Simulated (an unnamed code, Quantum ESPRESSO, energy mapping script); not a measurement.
# VBr2O: exchange couplings from total energies

Wanted: the magnetic order of VBr2O, its couplings and an estimate of its ordering temperature, by PBE+U (3.52 eV), QE, SSSP.

Program: Quantum ESPRESSO 7.5. Level of theory: PBE with U = 3.52 eV on V d, ortho-atomic projectors; plane waves, U on orthogonalised atomic orbitals unless named otherwise, collinear spin, no spin–orbit coupling. Results are calculated unless marked as measured.

### Step 1. Set-up

Symmetry: P-1, No. 2, triclinic system. Conventional cell: a = 3.604 Å, b = 3.667 Å, c = 7.033 Å, α = 75.12°, β = 75.70°, γ = 89.98°. Nearest to V lie 2 O at 1.80 Å and 4 Br at 2.55 Å. Br has 2 V at 2.55 Å nearest. Nearest to O lie 2 V at 1.80 Å. Farther neighbours and most contacts between anions are not listed.

The cell comes from a database of computed structures, and need not be the one that the compound takes in experiment.

The U corrects the self-interaction that lets semilocal functionals spread d and f electrons too far. Its value here is typed, not computed. These runs use Quantum ESPRESSO.

### Step 2. Order 1: parallel, cell A of 8 atoms

Each cell gets its own parallel run on the same mesh, so that most of the mesh error cancels in the differences.

The potential files are SSSP's for PBE; pw.x takes the functional from them.

File pw.in:

```
&control
  calculation = 'scf'
  prefix = 'pw'
  outdir = './tmp/'
  pseudo_dir = './pseudo/'
  verbosity = 'low'
/
&system
  ibrav = 0
  nat = 8
  ntyp = 3
  ecutwfc = 55
  ecutrho = 440
  nbnd = 48
  occupations = 'smearing'
  smearing = 'fd'
  degauss = 0.00367493
  nspin = 2
  starting_magnetization(1) = 0.1538
/
&electrons
  conv_thr = 2.0e-08
  electron_maxstep = 120
  mixing_beta = 0.3
  mixing_mode = 'plain'
/
ATOMIC_SPECIES
  V 50.9415 V.upf
  Br 79.9040 Br.upf
  O 15.9990 O.upf
CELL_PARAMETERS angstrom
  -3.60296176 3.66722019 0.00000000
  3.60490368 3.66722019 0.00000000
  -1.73639396 1.86188095 -6.57120626
ATOMIC_POSITIONS crystal
  V 0.00000000 0.00000000 0.00000000
  V 0.50000000 0.50000000 0.00000000
  Br 0.88333268 0.75331010 0.73067338
  Br 0.38333269 0.25331011 0.73067338
  Br 0.61666732 0.74668990 0.26932662
  Br 0.11666731 0.24668989 0.26932662
  O 0.75000000 0.25000000 0.00000000
  O 0.25000000 0.75000000 0.00000000
K_POINTS automatic
  5 4 3 0 0 0
HUBBARD {ortho-atomic}
U V-3d 3.52
```

The run is started by

```console
$ OMP_NUM_THREADS=1 mpirun -n 4 pw.x -nk 4 -in pw.in > pw.out
```

Output:

```text
Program PWSCF v.7.5 starts
[...]
unit-cell volume          =    1172.1558 (a.u.)^3
     number of atoms/cell      =            8
[...]
number of electrons       =        66.00
     number of Kohn-Sham states=           48
     kinetic-energy cutoff     =      55.0000  Ry
     charge density cutoff     =     440.0000  Ry
     scf convergence threshold =      2.0E-08
[...]
Exchange-correlation= SLA  PW   PBX  PBC
[...]
Hubbard projectors: ortho-atomic
     Hubbard parameters of DFT+U (Dudarev formulation) in eV:
[...]
atomic species   magnetization
[...]
2 Sym. Ops., with inversion, found
[...]
number of k points=    31  Fermi-Dirac smearing, width (Ry)=  0.0037
[...]
Number of occupied Hubbard levels =    6.0000
     Atomic wfc used for Hubbard projectors are orthogonalized
[...]
iteration #  1     ecut=    55.00 Ry     beta= 0.30
[...]
Number of occupied Hubbard levels =    5.3593
[...]
total energy              =    -560.39694783 Ry
     estimated scf accuracy    <       1.91394102 Ry
     total magnetization       =     2.00 Bohr mag/cell
     absolute magnetization    =     3.99 Bohr mag/cell
     iteration #  2     ecut=    55.00 Ry     beta= 0.30
[...]
total energy              =    -560.73282249 Ry
     estimated scf accuracy    <       0.98023616 Ry
     total magnetization       =     2.13 Bohr mag/cell
     absolute magnetization    =     5.36 Bohr mag/cell
     iteration #  3     ecut=    55.00 Ry     beta= 0.30
[...]
total energy              =    -560.90332816 Ry
     estimated scf accuracy    <       0.30070096 Ry
     total magnetization       =     2.00 Bohr mag/cell
     absolute magnetization    =     3.68 Bohr mag/cell
     iteration #  4     ecut=    55.00 Ry     beta= 0.30
[...]
total energy              =    -560.93571975 Ry
     estimated scf accuracy    <       0.06835138 Ry
     total magnetization       =     2.00 Bohr mag/cell
     absolute magnetization    =     4.03 Bohr mag/cell
     iteration #  5     ecut=    55.00 Ry     beta= 0.30
[...]
total energy              =    -560.93475945 Ry
     estimated scf accuracy    <       0.10420325 Ry
     total magnetization       =     2.02 Bohr mag/cell
     absolute magnetization    =     4.34 Bohr mag/cell
     iteration #  6     ecut=    55.00 Ry     beta= 0.30
[...]
total energy              =    -560.94833221 Ry
     estimated scf accuracy    <       0.00565309 Ry
     total magnetization       =     2.00 Bohr mag/cell
     absolute magnetization    =     3.82 Bohr mag/cell
     iteration #  7     ecut=    55.00 Ry     beta= 0.30
[...]
total energy              =    -560.94935379 Ry
     estimated scf accuracy    <       0.00103086 Ry
     total magnetization       =     2.00 Bohr mag/cell
     absolute magnetization    =     3.80 Bohr mag/cell
     iteration #  8     ecut=    55.00 Ry     beta= 0.30
[...]
total energy              =    -560.94923454 Ry
     estimated scf accuracy    <       0.00332419 Ry
     total magnetization       =     2.00 Bohr mag/cell
     absolute magnetization    =     3.63 Bohr mag/cell
     iteration #  9     ecut=    55.00 Ry     beta= 0.30
[...]
total energy              =    -560.94976166 Ry
     estimated scf accuracy    <       0.00011964 Ry
     total magnetization       =     2.00 Bohr mag/cell
     absolute magnetization    =     3.60 Bohr mag/cell
     iteration # 10     ecut=    55.00 Ry     beta= 0.30
[...]
total energy              =    -560.94983919 Ry
     estimated scf accuracy    <       0.00006411 Ry
     total magnetization       =     2.00 Bohr mag/cell
     absolute magnetization    =     3.52 Bohr mag/cell
     iteration # 11     ecut=    55.00 Ry     beta= 0.30
[...]
total energy              =    -560.94992974 Ry
     estimated scf accuracy    <       0.00001203 Ry
     total magnetization       =     2.00 Bohr mag/cell
     absolute magnetization    =     3.42 Bohr mag/cell
     iteration # 12     ecut=    55.00 Ry     beta= 0.30
[...]
total energy              =    -560.94997328 Ry
     estimated scf accuracy    <       0.00000358 Ry
     total magnetization       =     2.00 Bohr mag/cell
     absolute magnetization    =     3.36 Bohr mag/cell
     iteration # 13     ecut=    55.00 Ry     beta= 0.30
[...]
total energy              =    -560.94997475 Ry
     estimated scf accuracy    <       0.00000158 Ry
     total magnetization       =     2.00 Bohr mag/cell
     absolute magnetization    =     3.35 Bohr mag/cell
     iteration # 14     ecut=    55.00 Ry     beta= 0.30
[...]
total energy              =    -560.94997561 Ry
     estimated scf accuracy    <       0.00000033 Ry
[...]
-0.051  0.999  0.001 -0.000 -0.000
     occupation matrix ns (before diag.):
       0.841  0.000 -0.000  0.265 -0.000
       0.000  0.308 -0.000  0.000 -0.000
      -0.000 -0.000  0.358  0.000  0.000
       0.265  0.000  0.000  0.533 -0.000
[...]
SPIN  2
     eigenvalues:
[...]
eigenvectors (columns):
[...]
occupation matrix ns (before diag.):
[...]
------------------------ ATOM    2 ------------------------
     Tr[ns(  2)] (up, down, total) =   2.34874  1.01133  3.36008
     Atomic magnetic moment for atom   2 =   1.33741
     SPIN  1
     eigenvalues:
[...]
eigenvectors (columns):
[...]
occupation matrix ns (before diag.):
[...]
SPIN  2
     eigenvalues:
[...]
eigenvectors (columns):
[...]
occupation matrix ns (before diag.):
       0.113 -0.000 -0.000 -0.114  0.000
      -0.000  0.183  0.000 -0.000 -0.000
      -0.000  0.000  0.274  0.000  0.000
      -0.114 -0.000  0.000  0.255  0.000
       0.000 -0.000  0.000  0.000  0.186
     Number of occupied Hubbard levels =    6.7201
 ------ SPIN UP ------------
          k = 0.0000 0.0000 0.0000 (  8111 PWs)   bands (ev):
   -61.1925 -61.1900 -35.1963 -35.1359 -34.9303 -34.9273 -34.9207 -34.9148
   -13.3664 -12.2422  -9.8128  -9.3890  -9.1729  -9.0670  -1.7812  -0.2112
    -0.1417   0.3775   0.8498   1.5553   1.6437   1.8577   1.9573   1.9718
     1.9975   2.3105   2.3810   2.5292   2.7057   3.3477   3.4299   3.9725
     4.0125   4.4412   4.9000   5.6239   6.6600   6.8235   7.0307   7.2379
     7.3059   8.6399  10.8631  11.3835  11.9756  12.9331  13.6391  13.7576
          k = 0.0000 0.0000-0.2608 (  8076 PWs)   bands (ev):
   -61.1925 -61.1900 -35.1963 -35.1359 -34.9303 -34.9273 -34.9207 -34.9148
   -13.3651 -12.2422  -9.7194  -9.5026  -9.1731  -9.0667  -1.7812  -0.1394
     0.1265   0.3705   0.8494   1.5748   1.6330   1.7984   1.8938   1.9590
     1.9730   2.3097   2.4870   2.5364   2.7228   3.2536   3.3591   3.5326
[...]
k = 0.1783 0.1752 0.0025 (  8102 PWs)   bands (ev):
[...]
k = 0.1783 0.1752-0.2583 (  8075 PWs)   bands (ev):
[...]
k = 0.1783 0.1752 0.2633 (  8085 PWs)   bands (ev):
[...]
k =-0.3566-0.3504-0.0050 (  8058 PWs)   bands (ev):
[...]
k =-0.3566-0.3504-0.2658 (  8074 PWs)   bands (ev):
[...]
k =-0.1426 0.1402 0.0774 (  8084 PWs)   bands (ev):
[...]
[... cut ...]
[...]
k =-0.3566-0.3504-0.0050 (  8058 PWs)   bands (ev):
[...]
k =-0.3566-0.3504-0.2658 (  8074 PWs)   bands (ev):
[...]
k =-0.1426 0.1402 0.0774 (  8084 PWs)   bands (ev):
[...]
k =-0.1426 0.1402-0.1834 (  8078 PWs)   bands (ev):
[...]
k =-0.1426 0.1402 0.3382 (  8086 PWs)   bands (ev):
[...]
k = 0.0357 0.3154 0.0799 (  8077 PWs)   bands (ev):
[...]
k = 0.0357 0.3154-0.1808 (  8075 PWs)   bands (ev):
[...]
k = 0.0357 0.3154 0.3407 (  8076 PWs)   bands (ev):
[...]
k =-0.4993-0.2101 0.0724 (  8071 PWs)   bands (ev):
[...]
k =-0.4993-0.2101-0.1884 (  8065 PWs)   bands (ev):
[...]
k =-0.4993-0.2101 0.3332 (  8073 PWs)   bands (ev):
[...]
k =-0.3210-0.0350 0.0749 (  8077 PWs)   bands (ev):
[...]
k =-0.3210-0.0350-0.1859 (  8080 PWs)   bands (ev):
[...]
k =-0.3210-0.0350 0.3357 (  8074 PWs)   bands (ev):
[...]
k =-0.2853 0.2805 0.1549 (  8070 PWs)   bands (ev):
[...]
k =-0.2853 0.2805-0.1059 (  8079 PWs)   bands (ev):
[...]
k =-0.2853 0.2805 0.4156 (  8069 PWs)   bands (ev):
[...]
k =-0.1070 0.4556 0.1574 (  8057 PWs)   bands (ev):
[...]
k =-0.1070 0.4556-0.1034 (  8069 PWs)   bands (ev):
[...]
k =-0.1070 0.4556 0.4182 (  8069 PWs)   bands (ev):
[...]
k =-0.6419-0.0699 0.1498 (  8046 PWs)   bands (ev):
[...]
k =-0.6419-0.0699-0.1110 (  8043 PWs)   bands (ev):
[...]
k =-0.6419-0.0699 0.4106 (  8048 PWs)   bands (ev):
[...]
k =-0.4636 0.1053 0.1523 (  8076 PWs)   bands (ev):
[...]
k =-0.4636 0.1053-0.1085 (  8077 PWs)   bands (ev):
[...]
k =-0.4636 0.1053 0.4131 (  8080 PWs)   bands (ev):
[...]
-13.2232 -12.8504  -9.5894  -9.4774  -9.4000  -9.2900  -0.8203   0.4383
     0.5825   0.6318   0.6980   0.8660   1.1599   1.4504   2.1563   2.2118
     2.4502   2.4678   2.5920   2.6053   3.1604   3.7537   3.8075   4.0543
     6.8311   6.9034   7.3132   7.5920   7.7859   7.7961   7.8012   7.8626
     8.5543   9.4908  12.4450  12.5087  12.6409  13.6436  13.8760  13.9004
     the Fermi energy is     4.6542 ev
!    total energy              =    -560.94997597 Ry
     estimated scf accuracy    <          1.0E-08 Ry
     smearing contrib. (-TS)   =      -0.00003083 Ry
     internal energy E=F+TS    =    -560.94994514 Ry
     The total energy is F=E-TS. E is the sum of the following terms:
     one-electron contribution =    -345.00370687 Ry
     hartree contribution      =     194.15058377 Ry
     xc contribution           =    -158.45692993 Ry
     ewald contribution        =    -233.02903831 Ry
     Hubbard energy            =       0.42996927 Ry
     one-center paw contrib.   =     -19.04082308 Ry
     total magnetization       =     2.00 Bohr mag/cell
     absolute magnetization    =     3.35 Bohr mag/cell
     convergence has been achieved in  17 iterations
=------------------------------------------------------------------------------=
   JOB DONE.
=------------------------------------------------------------------------------=
```

The job ended after 3.5 min (4 MPI ranks of Arm Neoverse V1, shared host; peak memory 1.8 GiB; 14 min of CPU time).

Spin moment in the sphere by atom:

```csv
atom,spin moment in the sphere (μB)
V1,0.912
V2,0.912
Br3,-0.063
Br4,-0.063
Br5,-0.063
Br6,-0.063
O7,-0.148
O8,-0.148
```

The run ends ferromagnetic.

### Step 3. Run 2 (compensated +−; cell A, 8 atoms)

This order reverses 2 of the 2 neighbours at 3.60 Å, 2 of the 2 neighbours at 3.67 Å and 0 of the 4 neighbours at 5.14 Å, counted for an average magnetic atom.

pw.in, as its differences from that of step 2:

```diff
@@ -10,6 +10,6 @@
   nat = 8
-  ntyp = 3
+  ntyp = 4
   ecutwfc = 55
   ecutrho = 440
-  nbnd = 48
+  nbnd = 46
   occupations = 'smearing'
@@ -19,2 +19,3 @@
   starting_magnetization(1) = 0.1538
+  starting_magnetization(2) = -0.1538
 /
@@ -27,3 +28,4 @@
 ATOMIC_SPECIES
-  V 50.9415 V.upf
+  V1 50.9415 V.upf
+  V2 50.9415 V.upf
   Br 79.9040 Br.upf
@@ -35,4 +37,4 @@
 ATOMIC_POSITIONS crystal
-  V 0.00000000 0.00000000 0.00000000
-  V 0.50000000 0.50000000 0.00000000
+  V1 0.00000000 0.00000000 0.00000000
+  V2 0.50000000 0.50000000 0.00000000
   Br 0.88333268 0.75331010 0.73067338
@@ -46,2 +48,3 @@
 HUBBARD {ortho-atomic}
-U V-3d 3.52
+U V1-3d 3.52
+U V2-3d 3.52
```

Output:

```text
[banner, memory and clock lines left out]
Program PWSCF v.7.5 starts
[...]
unit-cell volume          =    1172.1558 (a.u.)^3
     number of atoms/cell      =            8
[...]
number of electrons       =        66.00
     number of Kohn-Sham states=           46
     kinetic-energy cutoff     =      55.0000  Ry
     charge density cutoff     =     440.0000  Ry
     scf convergence threshold =      2.0E-08
[...]
Exchange-correlation= SLA  PW   PBX  PBC
[...]
Hubbard projectors: ortho-atomic
     Hubbard parameters of DFT+U (Dudarev formulation) in eV:
[...]
atomic species   magnetization
[...]
2 Sym. Ops., with inversion, found
[...]
number of k points=    31  Fermi-Dirac smearing, width (Ry)=  0.0037
[...]
Number of occupied Hubbard levels =    6.0000
     Atomic wfc used for Hubbard projectors are orthogonalized
[...]
iteration #  1     ecut=    55.00 Ry     beta= 0.30
[...]
Number of occupied Hubbard levels =    5.3748
[...]
total energy              =    -560.46336171 Ry
     estimated scf accuracy    <       1.88046030 Ry
     total magnetization       =     0.00 Bohr mag/cell
     absolute magnetization    =     3.38 Bohr mag/cell
     iteration #  2     ecut=    55.00 Ry     beta= 0.30
[...]
total energy              =    -560.82453653 Ry
     estimated scf accuracy    <       0.52375506 Ry
     total magnetization       =    -0.00 Bohr mag/cell
     absolute magnetization    =     3.69 Bohr mag/cell
     iteration #  3     ecut=    55.00 Ry     beta= 0.30
[...]
total energy              =    -560.91501799 Ry
     estimated scf accuracy    <       0.17957269 Ry
     total magnetization       =     0.00 Bohr mag/cell
     absolute magnetization    =     3.06 Bohr mag/cell
[...]
total energy              =    -560.94776700 Ry
[...]
iteration # 13     ecut=    55.00 Ry     beta= 0.30
[...]
total energy              =    -560.94776743 Ry
     estimated scf accuracy    <       0.00000011 Ry
     total magnetization       =    -0.00 Bohr mag/cell
     absolute magnetization    =     2.65 Bohr mag/cell
     iteration # 14     ecut=    55.00 Ry     beta= 0.30
[...]
Magnetic moment per site  (integrated on atomic sphere of radius R)
     atom   1 (R=0.145)  charge=  9.1587  magn=  0.8354
     atom   2 (R=0.145)  charge=  9.1587  magn= -0.8355
[...]
k =-0.1426 0.1402 0.0774 (  8084 PWs)   bands (ev):
[...]
k =-0.1426 0.1402-0.1834 (  8078 PWs)   bands (ev):
[...]
k =-0.1426 0.1402 0.3382 (  8086 PWs)   bands (ev):
[...]
[... cut ...]
[...]
k = 0.1783 0.1752 0.2633 (  8085 PWs)   bands (ev):
[...]
k =-0.3566-0.3504-0.0050 (  8058 PWs)   bands (ev):
[...]
k =-0.3566-0.3504-0.2658 (  8074 PWs)   bands (ev):
[...]
k =-0.1426 0.1402 0.0774 (  8084 PWs)   bands (ev):
[...]
k =-0.1426 0.1402-0.1834 (  8078 PWs)   bands (ev):
[...]
k = 0.0357 0.3154 0.0799 (  8077 PWs)   bands (ev):
[...]
k = 0.0357 0.3154-0.1808 (  8075 PWs)   bands (ev):
[...]
k = 0.0357 0.3154 0.3407 (  8076 PWs)   bands (ev):
[...]
k =-0.4993-0.2101 0.0724 (  8071 PWs)   bands (ev):
[...]
k =-0.4993-0.2101-0.1884 (  8065 PWs)   bands (ev):
[...]
k =-0.4993-0.2101 0.3332 (  8073 PWs)   bands (ev):
[...]
k =-0.3210-0.0350 0.0749 (  8077 PWs)   bands (ev):
[...]
k =-0.3210-0.0350-0.1859 (  8080 PWs)   bands (ev):
[...]
k =-0.3210-0.0350 0.3357 (  8074 PWs)   bands (ev):
[...]
k =-0.2853 0.2805-0.1059 (  8079 PWs)   bands (ev):
[...]
k =-0.1070 0.4556-0.1034 (  8069 PWs)   bands (ev):
[...]
k =-0.6419-0.0699 0.1498 (  8046 PWs)   bands (ev):
[...]
k =-0.6419-0.0699-0.1110 (  8043 PWs)   bands (ev):
[...]
k =-0.6419-0.0699 0.4106 (  8048 PWs)   bands (ev):
[...]
k =-0.4636 0.1053 0.1523 (  8076 PWs)   bands (ev):
[...]
k =-0.4636 0.1053-0.1085 (  8077 PWs)   bands (ev):
[...]
8.0356   8.8390  12.5530  12.8300  13.0749  13.3499
          k =-0.4636 0.1053 0.4131 (  8080 PWs)   bands (ev):
[...]
2.3581   2.4097   2.5650   2.6035   2.7118   3.3411   3.8077   3.8564
     4.1363   6.0683   6.1321   6.9728   7.3389   7.3517   7.4340   7.6412
     8.0870   9.1524  12.3879  12.4389  12.5364  13.6145
     the Fermi energy is     4.8986 ev
!    total energy              =    -560.94776750 Ry
     estimated scf accuracy    <          1.0E-08 Ry
     smearing contrib. (-TS)   =      -0.00000040 Ry
     internal energy E=F+TS    =    -560.94776710 Ry
     The total energy is F=E-TS. E is the sum of the following terms:
     one-electron contribution =    -344.91887829 Ry
     hartree contribution      =     194.04842907 Ry
     xc contribution           =    -158.43945765 Ry
     ewald contribution        =    -233.02903831 Ry
     Hubbard energy            =       0.43189972 Ry
     one-center paw contrib.   =     -19.04072165 Ry
     total magnetization       =    -0.00 Bohr mag/cell
     absolute magnetization    =     2.65 Bohr mag/cell
     convergence has been achieved in  14 iterations
```

Wall time 2.8 min (4 MPI ranks); peak memory 1.8 GiB; 11 min of CPU time.

Spin moment in the sphere by atom:

```
atom  spin moment in the sphere (μB)
  V1                           0.835
  V2                          -0.836
 Br3                           0.000
 Br4                           0.000
 Br5                           0.000
 Br6                           0.000
  O7                           0.000
  O8                           0.000
```

The run ends antiferromagnetic, 14.92 meV a magnetic atom above the parallel order of its cell, a difference that unlike orbital or electronic states can set, not exchange alone.

### Step 4. Order 3: parallel, cell B of 8 atoms

The parallel order again, as the reference for this cell.

This run holds the same structure in another cell (a 5.141 → 3.604 Å, b 5.142 → 7.047 Å, c 7.047 → 7.334 Å, α 89.1 → 105.3°, β 68.8 → 90.0°, γ 89.0 → 104.3°).

File pw.in:

```
&control
  calculation = 'scf'
  prefix = 'pw'
  outdir = './tmp/'
  pseudo_dir = './pseudo/'
  verbosity = 'low'
/
&system
  ibrav = 0
  nat = 8
  ntyp = 3
  ecutwfc = 55
  ecutrho = 440
  nbnd = 48
  occupations = 'smearing'
  smearing = 'fd'
  degauss = 0.00367493
  nspin = 2
  starting_magnetization(1) = 0.1538
/
&electrons
  conv_thr = 2.0e-08
  electron_maxstep = 120
  mixing_beta = 0.3
  mixing_mode = 'plain'
/
ATOMIC_SPECIES
  V 50.9415 V.upf
  Br 79.9040 Br.upf
  O 15.9990 O.upf
CELL_PARAMETERS angstrom
  -3.60393272 0.00000000 0.00000000
  1.73639396 -1.86188095 6.57120626
  0.00194192 7.33444038 0.00000000
ATOMIC_POSITIONS crystal
  V 0.00000000 0.00000000 0.00000000
  V 0.00000000 0.00000000 0.50000000
  Br 0.13002258 0.26932662 0.31832140
  Br 0.13002258 0.26932662 0.81832140
  Br 0.86997742 0.73067338 0.68167860
  Br 0.86997742 0.73067338 0.18167860
  O 0.50000000 0.00000000 0.00000000
  O 0.50000000 0.00000000 0.50000000
K_POINTS automatic
  6 3 3 0 0 0
HUBBARD {ortho-atomic}
U V-3d 3.52
```

Output:

```text
[banner, memory and clock lines left out]
Program PWSCF v.7.5 starts
[...]
unit-cell volume          =    1172.1558 (a.u.)^3
     number of atoms/cell      =            8
[...]
number of electrons       =        66.00
     number of Kohn-Sham states=           48
     kinetic-energy cutoff     =      55.0000  Ry
     charge density cutoff     =     440.0000  Ry
[...]
one-electron contribution =    -345.01160923 Ry
     hartree contribution      =     194.15929086 Ry
     xc contribution           =    -158.45779329 Ry
     ewald contribution        =    -233.02903830 Ry
     Hubbard energy            =       0.42998099 Ry
     one-center paw contrib.   =     -19.04082536 Ry
     total magnetization       =     2.00 Bohr mag/cell
     absolute magnetization    =     3.36 Bohr mag/cell
     convergence has been achieved in  19 iterations
[key lines of the parts left out:]
!    total energy              =    -560.95008758 Ry
the Fermi energy is     4.6234 ev
```

Wall time 3.7 min (4 MPI ranks); peak memory 1.7 GiB.

The run ends ferromagnetic. For each magnetic atom its energy differs from the parallel run of the first cell by -0.55 meV, an error that one common reference would have brought in.

(Continued in part 2 of 2.)

[Logs and program files are shortened in this print: banners, set-up blocks, solver, clock and traceback lines can be left out without a mark of their own.]

[Logs are printed without paths, hosts, clocks, repeated set-up lines and the standing remarks that a program may print on its own settings, such as how far it seeks lower states.]

[Hosts, paths, dates, database ids (printed as entryN), source tags and the programs' standing remarks are cut or masked in the printed files.]

[Where a cell is said to come from a database of computed structures, the database is the Materials Project.]
